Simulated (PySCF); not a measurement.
Gas-phase reaction: 2 AlH₃ + 6 F = Al₂F₆ + 3 H₂

Energies from PySCF, thermal terms from the rigid-rotor harmonic-oscillator model, ideal gas at 1 bar. † marks an energy on the PBE0/def2-TZVP geometry and frequencies; other levels use their own. 6-31G* has spherical d functions here. Open shells (unrestricted): F (multiplicity 2); the rest are closed-shell singlets. Spin-orbit splitting is ignored; it lowers the true energy and changes the entropy of F. AlH₃: computed as isolated molecules; such fragments, hydroxides, amides, oligomers or adducts are transient or little studied in the gas.

| level | ΔH°(298 K), kJ |
|---|---|
| BLYP/def2-TZVP† | -3281 |
| HF/6-31G* | (withheld) |
| PBE/def2-SVP | -3346 |
| PBE/def2-TZVP† | (withheld) |
| PBE0/def2-QZVP† | (withheld) |
| PBE0/def2-TZVP | (withheld) |
| r2SCAN/def2-TZVP† | -3317 |
| LDA/def2-TZVP† | -3761 |
| ωB97M-V/def2-TZVP† | -3286 |
| ωB97X-V/def2-TZVP† | -3259 |

Q: Fill in the missing entries.

A: 
- HF/6-31G*, ΔH°(298 K), kJ: -2473
- PBE/def2-TZVP†, ΔH°(298 K), kJ: -3329
- PBE0/def2-QZVP†, ΔH°(298 K), kJ: -3230
- PBE0/def2-TZVP, ΔH°(298 K), kJ: -3207
